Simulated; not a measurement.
Related cells compared by their work function (top / bottom face where they differ).

Cell A: a slab of HfN (rock salt, Fm-3m) cut along (100), 8 atoms, oblique cell of 3.22 × 4.55 Å (10.3 Å²), symmetry P4/nmm, 6.9 Å thick under 16 Å of vacuum, in-plane vectors held at the crystal's; planes from bottom to top: HfN × 4; all atoms within 0.5 Å of the crystal's sites, so no reconstruction; partly filled levels (a metallic host or states in the gap) with PBE; spin state with PBE: run without spin, k-point mesh 13×9×1.
```yaml
crystal:
  lattice:
    - [3.21602, 0.00000, 0.00000]
    - [-3.21602, 3.21602, 0.00000]
    - [0.00000, 0.00000, 22.82221]
  atoms:
    - { symbol: Hf, position: [0.00000, 0.00000, 0.45179] }
    - { symbol: Hf, position: [0.00000, 0.50000, 0.35510] }
    - { symbol: Hf, position: [0.00000, 0.00000, 0.64490] }
    - { symbol: Hf, position: [0.00000, 0.50000, 0.54821] }
    - { symbol: N, position: [0.00000, 0.00000, 0.34855] }
    - { symbol: N, position: [0.00000, 0.50000, 0.44829] }
    - { symbol: N, position: [0.00000, 0.00000, 0.55171] }
    - { symbol: N, position: [0.00000, 0.50000, 0.65145] }
```

Cell B: a slab of HfN (rock salt, Fm-3m) cut along (100), 9 atoms, oblique cell of 3.22 × 4.55 Å (10.3 Å²), symmetry P4mm, 9.3 Å thick under 15 Å of vacuum, in-plane vectors held at the crystal's; planes from bottom to top: HfN × 3 | N | Hf | O; added, foreign or displaced atoms, above the top plane: O bound to 1 Hf at 1.75 Å; partly filled levels (a metallic host or states in the gap) with PBE; spin state with PBE: run without spin, k-point mesh 13×9×1.
```yaml
crystal:
  lattice:
    - [3.21602, 0.00000, 0.00000]
    - [-3.21602, 3.21602, 0.00000]
    - [0.00000, 0.00000, 24.68714]
  atoms:
    - { symbol: Hf, position: [0.00000, 0.00000, 0.40945] }
    - { symbol: Hf, position: [0.00000, 0.50000, 0.32214] }
    - { symbol: Hf, position: [0.00000, 0.00000, 0.61937] }
    - { symbol: Hf, position: [0.00000, 0.50000, 0.51077] }
    - { symbol: N, position: [0.00000, 0.00000, 0.31396] }
    - { symbol: N, position: [0.00000, 0.50000, 0.41213] }
    - { symbol: N, position: [0.00000, 0.00000, 0.50124] }
    - { symbol: N, position: [0.00000, 0.50000, 0.59427] }
    - { symbol: O, position: [0.00000, 0.00000, 0.69044] }
```

Computed with an electronic-structure code (plane waves, PAW), its PAW set soft_1, cutoff 420 eV. The structures are at rest with PBE, within the held lattices. Neutral cells; Fermi-Dirac smearing of at most 0.05 eV in the solids, energies taken to zero width. No structure search was made; lower ones may exist. Spin-orbit coupling is left out. No correction for cell size. A dispersion term ran beside these levels; it doesn't touch the electrons. Vacuum level less Fermi level; the slabs are metallic.

Question: What does PBE give for the work function (top / bottom face where they differ) of each cell (eV)?

Answer: 
```csv
system,PBE
A,2.31
B,10.19 / 2.35
```

With PBE the top face's value of B exceeds that of A by 7.88 eV.

The program is a code for electronic structure.
